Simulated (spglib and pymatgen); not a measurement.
The cell below is in an arbitrary setting: basis, origin, orientation and order of atoms are not standard.

```
CELL_PARAMETERS angstrom
      3.47905     6.64377    -9.16435
      2.98263     3.77693   -12.50009
     -3.56081     1.69185     2.01262
ATOMIC_POSITIONS crystal
  Ge 0.09040 0.02037 0.87897
  Sn 0.09660 0.68704 0.88517
  Sn 0.08421 0.35371 0.87278
  Te 0.57565 0.68704 0.36422
  Te 0.59040 0.02037 0.37897
  Te 0.60516 0.35371 0.39373
```

Problem. Find the space group, the conventional cell and the occupied Wyckoff positions.

Solution. Trigonal, point group -3m, Pearson symbol hP6; the primitive cell holds 6 atoms. Sites, in one of the equivalent choices of origin:

Space group P-3m1 (No. 164); a = 4.426 Å, b = 4.426 Å, c = 10.983 Å, α = 90.00°, β = 90.00°, γ = 120.00°

| atom | site | symmetry | x | y | z |
|---|---|---|---|---|---|
| Sn | 2d | 3m. | 0.6667 | 0.3333 | 0.1729 |
| Ge | 1b | -3m. | 0.0000 | 0.0000 | 0.5000 |
| Te | 2d | 3m. | 0.3333 | 0.6667 | 0.3481 |
| Te | 1a | -3m. | 0.0000 | 0.0000 | 0.0000 |

The structure is the DFT-relaxed one (GGA, GGA+U or r2SCAN) of Materials Project entry mp-1218976. By spglib and pymatgen, symprec 0.01 Å.
